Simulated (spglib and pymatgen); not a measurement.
TiPd in P4/mmm

Space group P4/mmm (No. 123); a = b = 2.815 Å, c = 3.866 Å, α = β = γ = 90.00°

| atom | site | symmetry | x | y | z |
|---|---|---|---|---|---|
| Ti | 1a | 4/mmm | 0.0000 | 0.0000 | 0.0000 |
| Pd | 1d | 4/mmm | 0.5000 | 0.5000 | 0.5000 |

Q: Describe the stacking of atomic layers parallel to (100) and the surface mesh of an ideal cut.

A: Surface mesh 2.815 Å × 3.866 Å, angle 90.0°, area 10.88 Å². The stacking repeats (up to a lateral shift) every 2.815 Å. Layers (atoms within 0.1 Å grouped), per mesh:

| layer | height (Å) | atoms | gap to next (Å) |
|---|---|---|---|
| 1 | 0.00 | Ti | 1.41 |
| 2 | 1.41 | Pd | 1.41 |

Coordinates from mp-1056985 of the Materials Project (computed, not measured). (spglib and pymatgen; tolerance 0.01 Å.)
